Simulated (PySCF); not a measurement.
Gas-phase reaction: TiCl2(OH)2 + 2 H2 + O2 ⇌ Ti(OH)4 + 2 HCl

Method: PySCF energies plus ideal-gas RRHO corrections (1 bar). † marks an energy on the PBE0/def2-TZVP geometry and frequencies. MP2 freezes the core. Open shells (unrestricted): O2 (multiplicity 3); the rest are closed-shell singlets. TiCl2(OH)2, Ti(OH)4: computed as isolated molecules; such fragments, hydroxides, amides, oligomers or adducts are transient or little studied in the gas. MP2 isn't extrapolated to the basis-set limit.

MP2/def2-SVP† gives ΔH°(298 K) = -393 kJ.

Problem. What do M06-2X/def2-TZVP†, r2SCAN/def2-TZVP†, ωB97X-V/def2-TZVP† give?

Solution. M06-2X/def2-TZVP†: -404 kJ; r2SCAN/def2-TZVP†: -364 kJ; ωB97X-V/def2-TZVP†: -390 kJ. For scale, ΔH°(298 K) is -393 kJ at this level, -407 kJ at ωB97M-V/def2-TZVP†, and runs from -555 to -329 kJ over the 19 levels computed.
